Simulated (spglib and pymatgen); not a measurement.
GdDyAl4: one structure

Consider the following.

```xyz
6
Lattice="0.0000 3.9266 3.9266 3.9266 0.0000 3.9266 3.9266 3.9266 0.0000" Properties=species:S:1:pos:R:3 pbc="T T T"
Gd     0.0000     0.0000     0.0000
Dy     1.9633     1.9633     1.9633
Al     2.9452     4.9081     2.9452
Al     2.9452     2.9452     4.9081
Al     4.9081     4.9081     4.9081
Al     4.9081     2.9452     2.9452
```

### Question
Reduce this cell to its standard setting and name the space group.

### Answer
Cubic, point group -43m, Pearson symbol cF24; the primitive cell holds 6 atoms. Sites, in one of the equivalent choices of origin:

Space group F-43m (No. 216); a = b = c = 7.8533 Å, α = β = γ = 90.00°

```tsv
atom	site	symmetry	x	y	z
Gd	4a	-43m	0.0000	0.0000	0.0000
Dy	4d	-43m	0.7500	0.7500	0.7500
Al	16e	.3m	0.3750	0.3750	0.3750
```

The structure is the DFT-relaxed one (GGA, GGA+U or r2SCAN) of Materials Project entry mp-1224645. Analysis: spglib and pymatgen, 0.01 Å.
